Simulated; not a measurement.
Subject: the energy of the reaction as written. Reaction: 5 Ti (hcp) + H2 (gas) + 5/2 N2 (gas) → cell A. Negative: the products are lower in energy.

Cell A: a slab of composition Ti5H2N5, 12 atoms, square cell of 3.00 Å (9.0 Å²), symmetry P4/mmm, 11.3 Å thick under 15 Å of vacuum, in-plane vectors held at the given values, so it may be strained; planes from bottom to top: H | N | Ti | TiN × 3 | Ti | N | H; a model cell; partly filled levels (a metallic host or states in the gap) with PBE; spin state with PBE: no moments, k-point mesh 10×10×1.
```yaml
crystal:
  lattice:
    - [2.99813, 0.00000, 0.00000]
    - [0.00000, 2.99813, 0.00000]
    - [0.00000, 0.00000, 26.52000]
  atoms:
    - { symbol: Ti, position: [0.00000, 0.00000, 0.34448] }
    - { symbol: N, position: [0.50000, 0.50000, 0.32593] }
    - { symbol: Ti, position: [0.50000, 0.50000, 0.42073] }
    - { symbol: N, position: [0.00000, 0.00000, 0.42076] }
    - { symbol: Ti, position: [0.00000, 0.00000, 0.50000] }
    - { symbol: N, position: [0.50000, 0.50000, 0.50000] }
    - { symbol: Ti, position: [0.50000, 0.50000, 0.57927] }
    - { symbol: N, position: [0.00000, 0.00000, 0.57924] }
    - { symbol: Ti, position: [0.00000, 0.00000, 0.65552] }
    - { symbol: N, position: [0.50000, 0.50000, 0.67407] }
    - { symbol: H, position: [0.50000, 0.50000, 0.71351] }
    - { symbol: H, position: [0.50000, 0.50000, 0.28649] }
```

Reference: Ti (hcp, P6₃/mmc), 2 atoms in the cell; spin state with PBE: run without spin, k-point mesh 24×24×14 on the run's own vectors. Conventional cell: a = b = 2.940 Å, c = 4.654 Å, α = β = 90.00°, γ = 120.00°.

Reference: an isolated H2 molecule (singlet) in a box of 11 × 11 × 13 Å.

Reference: an isolated N2 molecule (singlet) in a box of 11 × 11 × 13 Å.

Plane-wave PAW calculations with the program, its default PAW set, cutoff 420 eV, 500 eV for r2SCAN. The structures are at rest with PBE, within the held lattices; other levels are single points on them. Neutral cells; Fermi-Dirac smearing of at most 0.10 eV in the solids, energies taken to zero width. The lattices are those relaxed with PBE or held as stated, so at other levels the solids can be strained, which adds to the spread. A dispersion term (D3(BJ), or D4 for r2SCAN) was computed beside these levels and is taken off wherever the name lacks it. Static lattices, no vibrational contributions. The structures are the rest points that the relaxations reached, not proven lowest. No correction for cell size. Cell A has symmetry P4/mmm and got no random move, so less symmetric positions, which may lie lower, weren't tried.

Problem. What is the computed value (PBE)?

Solution. -14.19 eV, for 5 Ti (hcp) + H2 (gas) + 5/2 N2 (gas) → cell A.

Problem. List the value at the remaining levels and say how far they part.

Solution. 
| Method | value (eV) | less PBE |
|---|---|---|
| r2SCAN | -16.07 | -1.88 |

The levels span 1.88 eV, from r2SCAN (-16.07) to PBE (-14.19).
